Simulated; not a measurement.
# Li4VO4F (Cc): the host for defect calculations, part 2 of 3

Aim: the runs on the perfect crystal Li4VO4F (Cc) that a defect calculation needs first.

Plane-wave PAW DFT, PBEsol; single point of the host's primitive cell on a dense mesh; PAW set soft_1 (the session's first sound run).

So far: The starting structure; Primitive cell on a dense mesh; Self-consistent run.

## 4. Defect free supercell relaxed from its symmetric sites

This cell, the one that will hold the defects, is built from the relaxed host. Its coarser k-points can move the atoms a little, so it is relaxed from the symmetric sites, as the reference for the test of stability.

This step: plane-wave PAW DFT, PBEsol; relaxation of the defect-free supercell from its symmetric sites; PAW set soft_1.

pristine.symmetric/input.yaml reads:

```yaml
crystal:
  lattice:
    - [-0.0738356849, 8.4593796284, 8.7933218294]
    - [5.8611053204, 0.0, 8.8163750336]
    - [5.9349410053, 8.4593796284, 0.0230532042]
  atoms:
    - { symbol: Li, position: [0.0293629617, 0.3924045729, 0.3500078192] }
    - { symbol: Li, position: [0.0293629617, 0.3924045729, 0.8500078192] }
    - { symbol: Li, position: [0.5293629617, 0.8924045729, 0.3500078192] }
    - { symbol: Li, position: [0.5293629617, 0.8924045729, 0.8500078192] }
    - { symbol: Li, position: [0.2495729081, 0.4971643332, 0.0713282752] }
    - { symbol: Li, position: [0.2495729081, 0.4971643332, 0.5713282752] }
    - { symbol: Li, position: [0.7495729081, -0.0028356668, 0.0713282752] }
    - { symbol: Li, position: [0.7495729081, -0.0028356668, 0.5713282752] }
    - { symbol: Li, position: [0.2558800958, 0.7860997194, 0.0532318688] }
    - { symbol: Li, position: [0.2558800958, 0.7860997194, 0.5532318688] }
    - { symbol: Li, position: [0.7558800958, 0.2860997194, 0.0532318688] }
    - { symbol: Li, position: [0.7558800958, 0.2860997194, 0.5532318688] }
    - { symbol: Li, position: [0.1967681312, 0.345211684, 0.4941199042] }
    - { symbol: Li, position: [0.1967681312, 0.345211684, 0.9941199042] }
    - { symbol: Li, position: [0.6967681312, 0.845211684, 0.4941199042] }
    - { symbol: Li, position: [0.6967681312, 0.845211684, 0.9941199042] }
    - { symbol: Li, position: [0.3999921808, 0.5217753538, 0.2206370383] }
    - { symbol: Li, position: [0.3999921808, 0.5217753538, 0.7206370383] }
    - { symbol: Li, position: [0.8999921808, 0.0217753538, 0.2206370383] }
    - { symbol: Li, position: [0.8999921808, 0.0217753538, 0.7206370383] }
    - { symbol: Li, position: [0.0442852239, 0.9909628891, 0.3522113463] }
    - { symbol: Li, position: [0.0442852239, 0.9909628891, 0.8522113463] }
    - { symbol: Li, position: [0.5442852239, 0.4909628891, 0.3522113463] }
    - { symbol: Li, position: [0.5442852239, 0.4909628891, 0.8522113463] }
    - { symbol: Li, position: [0.1786717248, 0.0680655165, 0.0004270919] }
    - { symbol: Li, position: [0.1786717248, 0.0680655165, 0.5004270919] }
    - { symbol: Li, position: [0.6786717248, 0.5680655165, 0.0004270919] }
    - { symbol: Li, position: [0.6786717248, 0.5680655165, 0.5004270919] }
    - { symbol: Li, position: [0.3977886537, 0.1374594594, 0.2057147761] }
    - { symbol: Li, position: [0.3977886537, 0.1374594594, 0.7057147761] }
    - { symbol: Li, position: [0.8977886537, 0.6374594594, 0.2057147761] }
    - { symbol: Li, position: [0.8977886537, 0.6374594594, 0.7057147761] }
    - { symbol: V, position: [0.382021637, 0.8466195903, 0.2047059689] }
    - { symbol: V, position: [0.382021637, 0.8466195903, 0.7047059689] }
    - { symbol: V, position: [0.882021637, 0.3466195903, 0.2047059689] }
    - { symbol: V, position: [0.882021637, 0.3466195903, 0.7047059689] }
    - { symbol: V, position: [0.0452940311, 0.6833471962, 0.367978363] }
    - { symbol: V, position: [0.0452940311, 0.6833471962, 0.867978363] }
    - { symbol: V, position: [0.5452940311, 0.1833471962, 0.367978363] }
    - { symbol: V, position: [0.5452940311, 0.1833471962, 0.867978363] }
    - { symbol: O, position: [0.3671518827, 0.2655153887, 0.0363875573] }
    - { symbol: O, position: [0.3671518827, 0.2655153887, 0.5363875573] }
    - { symbol: O, position: [0.8671518827, 0.7655153887, 0.0363875573] }
    - { symbol: O, position: [0.8671518827, 0.7655153887, 0.5363875573] }
    - { symbol: O, position: [0.069359229, 0.8333683932, 0.257027788] }
    - { symbol: O, position: [0.069359229, 0.8333683932, 0.757027788] }
    - { symbol: O, position: [0.569359229, 0.3333683932, 0.257027788] }
    - { symbol: O, position: [0.569359229, 0.3333683932, 0.757027788] }
    - { symbol: O, position: [0.341040367, 0.9057235499, 0.0543393127] }
    - { symbol: O, position: [0.341040367, 0.9057235499, 0.5543393127] }
    - { symbol: O, position: [0.841040367, 0.4057235499, 0.0543393127] }
    - { symbol: O, position: [0.841040367, 0.4057235499, 0.5543393127] }
    - { symbol: O, position: [0.045837815, 0.5821276279, 0.2675259107] }
    - { symbol: O, position: [0.045837815, 0.5821276279, 0.7675259107] }
    - { symbol: O, position: [0.545837815, 0.0821276279, 0.2675259107] }
    - { symbol: O, position: [0.545837815, 0.0821276279, 0.7675259107] }
    - { symbol: O, position: [0.492972212, 0.9097554102, 0.180640771] }
    - { symbol: O, position: [0.492972212, 0.9097554102, 0.680640771] }
    - { symbol: O, position: [0.992972212, 0.4097554102, 0.180640771] }
    - { symbol: O, position: [0.992972212, 0.4097554102, 0.680640771] }
    - { symbol: O, position: [0.1956606873, 0.5511032296, 0.408959633] }
    - { symbol: O, position: [0.1956606873, 0.5511032296, 0.908959633] }
    - { symbol: O, position: [0.6956606873, 0.0511032296, 0.408959633] }
    - { symbol: O, position: [0.6956606873, 0.0511032296, 0.908959633] }
    - { symbol: O, position: [0.2136124427, 0.9190548288, 0.3828481173] }
    - { symbol: O, position: [0.2136124427, 0.9190548288, 0.8828481173] }
    - { symbol: O, position: [0.7136124427, 0.4190548288, 0.3828481173] }
    - { symbol: O, position: [0.7136124427, 0.4190548288, 0.8828481173] }
    - { symbol: O, position: [0.4824740893, 0.6454913536, 0.204162185] }
    - { symbol: O, position: [0.4824740893, 0.6454913536, 0.704162185] }
    - { symbol: O, position: [0.9824740893, 0.1454913536, 0.204162185] }
    - { symbol: O, position: [0.9824740893, 0.1454913536, 0.704162185] }
    - { symbol: F, position: [0.367152941, 0.566629874, 0.0500437142] }
    - { symbol: F, position: [0.367152941, 0.566629874, 0.5500437142] }
    - { symbol: F, position: [0.867152941, 0.066629874, 0.0500437142] }
    - { symbol: F, position: [0.867152941, 0.066629874, 0.5500437142] }
    - { symbol: F, position: [0.1999562858, 0.2338265292, 0.382847059] }
    - { symbol: F, position: [0.1999562858, 0.2338265292, 0.882847059] }
    - { symbol: F, position: [0.6999562858, 0.7338265292, 0.382847059] }
    - { symbol: F, position: [0.6999562858, 0.7338265292, 0.882847059] }
basis:
  ecutwfc: 420
  xc_grid: 2
hamiltonian:
  xc: pbesol
  pseudopotentials: { kind: paw, paw: { folder: soft_1 }, xc_functional: pbe }
kpoints:
  mp_grid: { grid: [1, 1, 1], shift: [0.25, 0.25, 0.25] }
scf:
  occupations: { method: fermi_dirac, width: 0.01 }
  max_iter: 80
output:
  forces: true
relax:
  f_tol: 0.01
  max_steps: 60
  escape_saddle: false
checkpoint:
  write: "../pristine.symmetric.run"
  compress: false
  write_wavefunctions: false
  write_every: 100000
```

The run is started by

```
dft run input.yaml --threads 4 --pin off --max-ram 7536MiB --backend cpu --events-out ev --progress --plain --runs-dir out
```

Numbers of over 12 decimals in the logs are rounded to 6 here.

The log of the run:

```text
[...]
Crystal: 80 atoms, lattice volume = 882.982 Å³
Basis set: ecut = 420 eV, 17297 PW (Γ), exchange–correlation on 180×144×144 points (8 copies of the dense FFT grid, shifted against one another)
Bands: 304, of which v1, the nominal top of the filled ones, is band 224 counted from 1 (223 counted from 0)
Symmetry: 4 space group operations
k-points: 1
[...]
SCF iter   1: F=—  HF=-54077.973059 eV  |F-HF|=—  |Δ(HF+E_count)|=         —  Δρ=3.80e-1  dr2=1.89e3  ethr=3.10e-3  ⟨swp⟩=5.0  Hψ=1017  notcnv=0  defer=28
[...]
SCF iter  13: F=-54023.106973 eV  HF=-54023.106973 eV  |F-HF|=9.36e-8  |Δ(HF+E_count)|=   5.05e-8  Δρ=2.84e-6  dr2=1.29e-7  ethr=5.58e-10  ⟨swp⟩=3.0  Hψ=692  notcnv=0
SCF 1 converged in 13 iterations: F = -54023.106973 eV  dr2 = 1.29e-7
[...]
relax step   1: F+E_penalty+E_count = -54023.10697285 eV  Δ(F+E_penalty+E_count) = +0.000e0 eV  max|allowed force component| = 1.051e-2 eV/Å  Δτ_max = 0.0000 Å  (13 SCF iters, dr2 threshold 2.50e-6 eV, accepted)
[...]
iter 1 solved again at ethr=2.24e-9 eV; its pass at ethr=3.10e-3 eV (dr2=1.00e-5 eV) is discarded
[...]
SCF iter   5: F=-54023.107016 eV  HF=-54023.107016 eV  |F-HF|=2.11e-9  |Δ(HF+E_count)|=   1.01e-7  Δρ=2.08e-6  dr2=4.05e-8  ethr=2.23e-11  ⟨swp⟩=2.0  Hψ=866  notcnv=0
SCF 2 converged in 5 iterations: F = -54023.107016 eV  dr2 = 4.05e-8
relax step   2: F+E_penalty+E_count = -54023.10701625 eV  Δ(F+E_penalty+E_count) = -4.340e-5 eV  max|allowed force component| = 5.247e-3 eV/Å  Δτ_max = 0.0007 Å  (5 SCF iters, accepted)
SCF converged after 5 iterations
Free energy (F): -54023.107016 eV
[...]
Internal energy: -54023.107016 eV  (E = F + TS)
E sigma→0 (E₀):  -54023.107016 eV
Fermi energy:    4.126404 eV
[...]
--- Forces (eV/Å), atoms counted from 1 ---
  atom   1  Li    -0.00066248     0.00059864     0.00025135
  atom   2  Li    -0.00066248     0.00059864     0.00025135
  atom   3  Li    -0.00066248     0.00059864     0.00025135
  atom   4  Li    -0.00066248     0.00059864     0.00025135
  atom   5  Li     0.00002013    -0.00152747     0.00077855
  atom   6  Li     0.00002013    -0.00152747     0.00077855
  atom   7  Li     0.00002013    -0.00152747     0.00077855
  atom   8  Li     0.00002013    -0.00152747     0.00077855
  atom   9  Li     0.00031815    -0.00049668    -0.00026497
  atom  10  Li     0.00031815    -0.00049668    -0.00026497
  atom  11  Li     0.00031815    -0.00049668    -0.00026497
  atom  12  Li     0.00031815    -0.00049668    -0.00026497
  atom  13  Li    -0.00011146     0.00100825    -0.00049420
  atom  14  Li    -0.00011146     0.00100825    -0.00049420
  atom  15  Li    -0.00011146     0.00100825    -0.00049420
  atom  16  Li    -0.00011146     0.00100825    -0.00049420
  atom  17  Li    -0.00058452    -0.00040765     0.00026251
  atom  18  Li    -0.00058452    -0.00040765     0.00026251
  atom  19  Li    -0.00058452    -0.00040765     0.00026251
  atom  20  Li    -0.00058452    -0.00040765     0.00026251
  atom  21  Li     0.00043843     0.00019785     0.00020297
  atom  22  Li     0.00043843     0.00019785     0.00020297
  atom  23  Li     0.00043843     0.00019785     0.00020297
  atom  24  Li     0.00043843     0.00019785     0.00020297
  atom  25  Li     0.00034549     0.00030455     0.00074736
  atom  26  Li     0.00034549     0.00030455     0.00074736
  atom  27  Li     0.00034549     0.00030455     0.00074736
  atom  28  Li     0.00034549     0.00030455     0.00074736
  atom  29  Li     0.00052534    -0.00048112    -0.00030222
  atom  30  Li     0.00052534    -0.00048112    -0.00030222
  atom  31  Li     0.00052534    -0.00048112    -0.00030222
  atom  32  Li     0.00052534    -0.00048112    -0.00030222
  atom  33  V      0.00003760     0.00173719    -0.00063183
  atom  34  V      0.00003760     0.00173719    -0.00063183
  atom  35  V      0.00003760     0.00173719    -0.00063183
  atom  36  V      0.00003760     0.00173719    -0.00063183
  atom  37  V      0.00012920     0.00524520     0.00047815
  atom  38  V      0.00012920     0.00524520     0.00047815
  atom  39  V      0.00012920     0.00524520     0.00047815
  atom  40  V      0.00012920     0.00524520     0.00047815
[...]
atom  69  O     -0.00026402    -0.00106971    -0.00021277
  atom  70  O     -0.00026402    -0.00106971    -0.00021277
  atom  71  O     -0.00026402    -0.00106971    -0.00021277
  atom  72  O     -0.00026402    -0.00106971    -0.00021277
  atom  73  F      0.00045119     0.00163582    -0.00078104
  atom  74  F      0.00045119     0.00163582    -0.00078104
  atom  75  F      0.00045119     0.00163582    -0.00078104
  atom  76  F      0.00045119     0.00163582    -0.00078104
  atom  77  F      0.00021309    -0.00049618    -0.00086114
  atom  78  F      0.00021309    -0.00049618    -0.00086114
  atom  79  F      0.00021309    -0.00049618    -0.00086114
  atom  80  F      0.00021309    -0.00049618    -0.00086114
  max |Σ_I F_I| component: 1.41e-4 eV/Å
--- Relaxed structure (2 steps of the walk, 2 accepted, 0 SCFs on fresh bases) ---
  F+E_penalty+E_count = -54023.10701625 eV   max|allowed force component| = 5.247e-3 eV/Å
  atoms:
    - { symbol: Li, position: [0.029369, 0.392397, 0.349985] }
    - { symbol: Li, position: [0.029369, 0.392397, 0.849985] }
    - { symbol: Li, position: [0.529369, 0.892397, 0.349985] }
    - { symbol: Li, position: [0.529369, 0.892397, 0.849985] }
    - { symbol: Li, position: [0.249584, 0.497141, 0.071333] }
    - { symbol: Li, position: [0.249584, 0.497141, 0.571333] }
    - { symbol: Li, position: [0.749584, -0.002859, 0.071333] }
    - { symbol: Li, position: [0.749584, -0.002859, 0.571333] }
    - { symbol: Li, position: [0.255870, 0.786113, 0.053212] }
    - { symbol: Li, position: [0.255870, 0.786113, 0.553212] }
    - { symbol: Li, position: [0.755870, 0.286113, 0.053212] }
    - { symbol: Li, position: [0.755870, 0.286113, 0.553212] }
    - { symbol: Li, position: [0.196785, 0.345231, 0.494106] }
    - { symbol: Li, position: [0.196785, 0.345231, 0.994106] }
    - { symbol: Li, position: [0.696785, 0.845231, 0.494106] }
    - { symbol: Li, position: [0.696785, 0.845231, 0.994106] }
    - { symbol: Li, position: [0.400001, 0.521761, 0.220625] }
    - { symbol: Li, position: [0.400001, 0.521761, 0.720625] }
    - { symbol: Li, position: [0.900001, 0.021761, 0.220625] }
    - { symbol: Li, position: [0.900001, 0.021761, 0.720625] }
    - { symbol: Li, position: [0.044265, 0.990964, 0.352209] }
    - { symbol: Li, position: [0.044265, 0.990964, 0.852209] }
    - { symbol: Li, position: [0.544265, 0.490964, 0.352209] }
    - { symbol: Li, position: [0.544265, 0.490964, 0.852209] }
    - { symbol: Li, position: [0.178674, 0.068072, 0.000422] }
    - { symbol: Li, position: [0.178674, 0.068072, 0.500422] }
    - { symbol: Li, position: [0.678674, 0.568072, 0.000422] }
    - { symbol: Li, position: [0.678674, 0.568072, 0.500422] }
    - { symbol: Li, position: [0.397785, 0.137447, 0.205756] }
    - { symbol: Li, position: [0.397785, 0.137447, 0.705756] }
    - { symbol: Li, position: [0.897785, 0.637447, 0.205756] }
    - { symbol: Li, position: [0.897785, 0.637447, 0.705756] }
    - { symbol: V, position: [0.382024, 0.846614, 0.204702] }
    - { symbol: V, position: [0.382024, 0.846614, 0.704702] }
    - { symbol: V, position: [0.882024, 0.346614, 0.204702] }
    - { symbol: V, position: [0.882024, 0.346614, 0.704702] }
    - { symbol: V, position: [0.045296, 0.683345, 0.368009] }
    - { symbol: V, position: [0.045296, 0.683345, 0.868009] }
    - { symbol: V, position: [0.545296, 0.183345, 0.368009] }
    - { symbol: V, position: [0.545296, 0.183345, 0.868009] }
    - { symbol: O, position: [0.367154, 0.265462, 0.036417] }
    - { symbol: O, position: [0.367154, 0.265462, 0.536417] }
    - { symbol: O, position: [0.867154, 0.765462, 0.036417] }
    - { symbol: O, position: [0.867154, 0.765462, 0.536417] }
    - { symbol: O, position: [0.069360, 0.833350, 0.257012] }
    - { symbol: O, position: [0.069360, 0.833350, 0.757012] }
    - { symbol: O, position: [0.569360, 0.333350, 0.257012] }
    - { symbol: O, position: [0.569360, 0.333350, 0.757012] }
    - { symbol: O, position: [0.341042, 0.905732, 0.054332] }
    - { symbol: O, position: [0.341042, 0.905732, 0.554332] }
    - { symbol: O, position: [0.841042, 0.405732, 0.054332] }
    - { symbol: O, position: [0.841042, 0.405732, 0.554332] }
    - { symbol: O, position: [0.045855, 0.582114, 0.267552] }
    - { symbol: O, position: [0.045855, 0.582114, 0.767552] }
    - { symbol: O, position: [0.545855, 0.082114, 0.267552] }
    - { symbol: O, position: [0.545855, 0.082114, 0.767552] }
    - { symbol: O, position: [0.492984, 0.909752, 0.180607] }
    - { symbol: O, position: [0.492984, 0.909752, 0.680607] }
    - { symbol: O, position: [0.992984, 0.409752, 0.180607] }
    - { symbol: O, position: [0.992984, 0.409752, 0.680607] }
    - { symbol: O, position: [0.195665, 0.551161, 0.408971] }
    - { symbol: O, position: [0.195665, 0.551161, 0.908971] }
    - { symbol: O, position: [0.695665, 0.051161, 0.408971] }
    - { symbol: O, position: [0.695665, 0.051161, 0.908971] }
    - { symbol: O, position: [0.213600, 0.919081, 0.382829] }
    - { symbol: O, position: [0.213600, 0.919081, 0.882829] }
    - { symbol: O, position: [0.713600, 0.419081, 0.382829] }
    - { symbol: O, position: [0.713600, 0.419081, 0.882829] }
    - { symbol: O, position: [0.482467, 0.645488, 0.204145] }
    - { symbol: O, position: [0.482467, 0.645488, 0.704145] }
    - { symbol: O, position: [0.982467, 0.145488, 0.204145] }
    - { symbol: O, position: [0.982467, 0.145488, 0.704145] }
    - { symbol: F, position: [0.367140, 0.566635, 0.050054] }
    - { symbol: F, position: [0.367140, 0.566635, 0.550054] }
    - { symbol: F, position: [0.867140, 0.066635, 0.050054] }
    - { symbol: F, position: [0.867140, 0.066635, 0.550054] }
    - { symbol: F, position: [0.199935, 0.233846, 0.382866] }
    - { symbol: F, position: [0.199935, 0.233846, 0.882866] }
    - { symbol: F, position: [0.699935, 0.733846, 0.382866] }
    - { symbol: F, position: [0.699935, 0.733846, 0.882866] }
```

The job ended after 51 s (4 threads of Arm Neoverse N1, shared host; peak memory 1.7 GiB).

Hardly anything moved in the relaxation; the energy changed by under 0.2 meV an atom.

(Part 2 of 3 ends here.)

[Logs are printed without paths, hosts, clocks, repeated set-up lines and the standing remarks that a program may print on its own settings, such as how far it seeks lower states.]

[Hosts, paths, dates, database ids (printed as entryN), source tags and the programs' standing remarks are cut or masked in the printed files.]

[Runs of the host that timed out are not shown.]

[For some hosts the program warned that the k-mesh of the response run may be too coarse for force constants and the static dielectric constant; such warnings are not always shown.]
